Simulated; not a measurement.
Output of an unnamed-code run (abridged):

```
WARN dft: RAYON_NUM_THREADS=1 ignored (pool sized by the plan → 1); use --threads N
Pseudopotentials: kind: paw
Pseudopotential: In, paw, valence charge 13
Crystal: 1 atoms, lattice volume = 26.378 Å³
Basis set: ecut = 420 eV, 541 PW (Γ), exchange–correlation on 48×48×48 points (8 copies of the dense FFT grid, shifted against one another)
Bands: 11, of which v1, the nominal top of the filled ones, is band 7 counted from 1 (6 counted from 0)
Symmetry: 16 space group operations
Space group: I4/mmm (ITA 139), of the structure as read, at distance tolerance 3.0e-5 Å
k-points: 244 of 2744
Initial density: superposition of atomic densities (chi_scale 0.1, normalization cell)
Initial wavefunctions: pseudopotential atomic-orbital guess
Eigensolver: davidson
Functional: x = pbe(κ = 0.804, μ = 0.2195149727645171), c = pbe(β = 0.06672455060314922)
SCF iter   1: F=—  HF=-5597.939551 eV  |F-HF|=—  |Δ(HF+E_count)|=         —  Δρ=1.39e-2  dr2=6.85e-2  ethr=3.10e-3  ⟨swp⟩=5.6  Hψ=17173  notcnv=0
all-band conjugate gradients solve this SCF's bands
preconditioner: auto → none
SCF iter   2: F=—  HF=-5597.920459 eV  |F-HF|=—  |Δ(HF+E_count)|=   1.91e-2  Δρ=9.07e-3  dr2=2.37e-2  ethr=5.27e-4  ⟨swp⟩=2.0  Hψ=5629  notcnv=0  defer=56
SCF iter   3: F=—  HF=-5597.917033 eV  |F-HF|=—  |Δ(HF+E_count)|=   3.43e-3  Δρ=1.38e-3  dr2=5.85e-4  ethr=1.83e-4  ⟨swp⟩=3.0  Hψ=4608  notcnv=0  defer=56
SCF iter   4: F=—  HF=-5597.917005 eV  |F-HF|=—  |Δ(HF+E_count)|=   2.81e-5  Δρ=1.21e-4  dr2=2.13e-6  ethr=4.50e-6  ⟨swp⟩=2.3  Hψ=4637  notcnv=0  defer=55
SCF iter   5: F=—  HF=-5597.917003 eV  |F-HF|=—  |Δ(HF+E_count)|=   1.78e-6  Δρ=1.69e-5  dr2=3.65e-8  ethr=7.69e-10  ⟨swp⟩=7.6  Hψ=14230  notcnv=0
SCF iter   6: F=-5597.917004 eV  HF=-5597.917004 eV  |F-HF|=1.14e-10  |Δ(HF+E_count)|=   4.19e-8  Δρ=1.13e-6  dr2=1.42e-10  ethr=2.81e-10  ⟨swp⟩=1.9  Hψ=8208  notcnv=0
SCF 1 converged in 6 iterations: F = -5597.917004 eV  dr2 = 1.42e-10
SCF converged after 6 iterations
Free energy (F): -5597.917004 eV
Harris-Foulkes:  -5597.917004 eV  (|F-HF|=1.14e-10)
Internal energy: -5597.903366 eV  (E = F + TS)
E sigma→0 (E₀):  -5597.910185 eV
Entropy (-TS):   -0.013638 eV (-13.638 meV/atom)
Fermi energy:    10.244820 eV
--- Per-component energies (eV) ---
  E_band       = -23.782111
  E_kinetic    = 216.538657
  E_local      = -1016.710241  (includes V_loc(G=0)·N_el)
  E_nonlocal   = 326.525331
  E_hartree    = 406.441023
  E_xc         = -143.787340
  E_vxc        = -90.251678  (∫ρ·V_xc dr)
  E_paw        = -4206.468057  (= ΣΔE_a)
  E_vpaw       = -272.766108  (= ΣTr[D̂ρ^β])
  E_aug_tail   = 0.000144  (compensation charges beyond the density's cutoff)
  E_ewald      = -1180.442883
  E_smearing   = -0.013638  (= −TS)
  E_closure    = 0.000000  (closes the sum)
  Σ components = -5597.917004   (vs F -5597.917004, Δ=0.00e0)
--- Forces (eV/Å), atoms counted from 1 ---
  atom   1  In    -0.00000000     0.00000000     0.00000000
  max |Σ_I F_I| component: 9.86e-32 eV/Å
--- Stress (GPa, compression-positive) ---
        1.600300       0.000000      -0.000000
        0.000000       1.600300      -0.000000
       -0.000000       0.000000       1.608856
  P = ⅓ Tr σ = 1.6032 GPa (16.032 kbar)
  The stress holds the Pulay correction. Without it, at fixed plane waves, as pw.x and ABINIT print it: P = 1.5742 GPa
--- Band table (eV; the first three rows and the last of 244) ---
  k-point 0: bands = ["-4.4785", "-4.3743", "-4.3743", "-4.2964", "-4.1929", "0.7314", "20.6864", "20.6864", "20.8566", "21.7669", "24.0863"]
  k-point 1: bands = ["-4.4569", "-4.3859", "-4.3615", "-4.2908", "-4.2019", "0.8867", "19.7454", "19.9310", "20.1218", "21.0846", "25.1795"]
  k-point 2: bands = ["-4.4183", "-4.3955", "-4.3249", "-4.2869", "-4.2183", "1.3556", "18.1725", "18.3996", "18.9616", "20.0355", "23.2859"]
  k-point 243: bands = ["-4.6485", "-4.5289", "-4.0928", "-4.0627", "-4.0627", "7.2748", "7.5737", "14.9371", "14.9371", "18.3715", "18.3727"]
```

The structure:

```xyz
1
Lattice="-1.6299 1.6299 2.4824 1.6299 -1.6299 2.4824 1.6299 1.6299 -2.4824" Properties=species:S:1:pos:R:3 pbc="T T T"
In     0.0000     0.0000     0.0000
```

Q: Reconstruct the input of this run.

A: Other spellings and defaults could give the same log, and not every line can be read from it. The input that was run (DFT, PBE, plane waves, PAW files):

Input for the unnamed code:
```yaml
# In
crystal:
  lattice:
    - [-1.62987500, 1.62987500, 2.48242500]
    - [1.62987500, -1.62987500, 2.48242500]
    - [1.62987500, 1.62987500, -2.48242500]
  atoms:
    - { symbol: In, position: [0.00000000, 0.00000000, 0.00000000] }
basis:
  ecutwfc: 420.0
kpoints:
  mp_grid: { grid: [14, 14, 14] }
hamiltonian:
  xc: pbe
  pseudopotentials: { paw: { folder: ./paw }, kind: paw }
scf:
  occupations: { method: fermi_dirac, width: 0.1 }
output:
  forces: true
  eigenvalues: true
  stress: true
```

The starting cell has typed, rounded lattice constants, without a prior relaxation at this level. Its lattice was rescaled by up to half a per cent. The unnamed code's pressure includes its estimate of the finite-basis (Pulay) stress.

The unnamed code is a first-principles code.
